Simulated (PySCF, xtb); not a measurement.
Mg(SeH)(OSiH3) (H4MgOSeSi), SMILES [SiH3][O][Mg][SeH].

GFN2-xTB run with xtb at its own geometry gives an orbital gap of 2.21 eV and a dipole moment of 3.08 D.

Geometry: B3LYP-D3(BJ)/def2-SVP. The structure was generated by enumeration; whether it is a known compound was not checked. Other conformers were not sampled.

### Question
What does B3LYP/def2-TZVP (PySCF) give? (Estimate from the structure and the level; the computed values follow.)

### Answer
gap 4.91 eV (levels -6.79 and -1.89 eV), dipole 0.68 D.
